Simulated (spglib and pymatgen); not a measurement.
# SmFeO3: one structure

```cif
data_Fe4O12Sm4
_chemical_formula_sum 'Sm4 Fe4 O12'
_space_group_name_H-M_alt 'Pnma'
_space_group_IT_number 62
_space_group_name_Hall '-P 2ac 2n'
_cell_length_a 5.64928
_cell_length_b 7.71567
_cell_length_c 5.38850
_cell_angle_alpha 90.000
_cell_angle_beta 90.000
_cell_angle_gamma 90.000
loop_
_atom_site_label
_atom_site_type_symbol
_atom_site_symmetry_multiplicity
_atom_site_Wyckoff_symbol
_atom_site_fract_x
_atom_site_fract_y
_atom_site_fract_z
_atom_site_occupancy
Sm1 Sm 4 c 0.06337 0.25000 0.01574 1
Fe1 Fe 4 b 0.00000 0.00000 0.50000 1
O1 O 4 c 0.03097 0.75000 0.40021 1
O2 O 8 d 0.30102 0.05204 0.30252 1
```

Task: Which lines does a powder of this crystal give with Mo Kα radiation (λ = 0.71073 Å)?

Result: Simulated powder pattern, Mo Kα, λ = 0.71073 Å (kinematic, ideal powder, no thermal factors, no anomalous dispersion; the 30 strongest lines at most, above 1 %, up to 2θ = 45°):

```tsv
2θ (°)	d (Å)	I/Imax (%)	hkl
10.46	3.899	15	(101)
10.57	3.858	11	(020)
11.72	3.480	18	(111)
14.45	2.825	19	(200)
14.89	2.742	100	(121)
15.16	2.694	25	(002)
15.40	2.652	12	(210)
17.94	2.279	6.3	(220)
18.52	2.209	11	(022)
19.06	2.147	7.5	(131)
21.00	1.950	21	(202)
21.23	1.929	16	(040)
21.54	1.902	7.8	(230)
21.67	1.890	13	(212)
23.68	1.732	19	(311)
25.43	1.615	8.3	(321)
25.78	1.593	9.7	(240)
26.19	1.568	13	(042)
26.26	1.565	25	(123)
26.44	1.554	5.5	(232)
28.13	1.462	10	(331)
29.64	1.389	5.0	(410)
30.04	1.371	12	(242)
32.19	1.282	5.6	(313)
33.45	1.235	5.9	(412)
33.83	1.221	9.8	(161)
35.51	1.165	5.5	(351)
36.83	1.125	5.6	(432)
40.44	1.028	5.6	(163)
40.74	1.021	5.1	(125)
```

Coordinates from mp-20243 of the Materials Project (computed, not measured). Worked out with spglib and pymatgen to 0.01 Å.
